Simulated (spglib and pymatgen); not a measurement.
Space group P4/nmm, origin choice 1 (No. 129); a = 3.843 Å, b = 3.843 Å, c = 9.804 Å, α = 90.00°, β = 90.00°, γ = 90.00°

```json
[
 {"atom": "Tm", "site": "2c", "symmetry": "4mm", "x": "0.5000", "y": "0.0000", "z": "0.2361"},
 {"atom": "Cu", "site": "2b", "symmetry": "-4m2", "x": "0.5000", "y": "0.5000", "z": "0.5000"},
 {"atom": "As", "site": "2a", "symmetry": "-4m2", "x": "0.0000", "y": "0.0000", "z": "0.0000"},
 {"atom": "As", "site": "2c", "symmetry": "4mm", "x": "0.0000", "y": "0.5000", "z": "0.3384"}
]
```

### Question
Generate every atomic position in the conventional cell.

### Answer
8 atoms, in fractional coordinates:

```json
[
 {"atom": "Tm", "x": "0.0000", "y": "0.5000", "z": "0.7639"},
 {"atom": "Tm", "x": "0.5000", "y": "0.0000", "z": "0.2361"},
 {"atom": "Cu", "x": "0.0000", "y": "0.0000", "z": "0.5000"},
 {"atom": "Cu", "x": "0.5000", "y": "0.5000", "z": "0.5000"},
 {"atom": "As", "x": "0.0000", "y": "0.0000", "z": "0.0000"},
 {"atom": "As", "x": "0.5000", "y": "0.5000", "z": "0.0000"},
 {"atom": "As", "x": "0.0000", "y": "0.5000", "z": "0.3384"},
 {"atom": "As", "x": "0.5000", "y": "0.0000", "z": "0.6616"}
]
```

The structure is the DFT-relaxed one (GGA, GGA+U or r2SCAN) of Materials Project entry mp-10994. (spglib and pymatgen; tolerance 0.01 Å.)
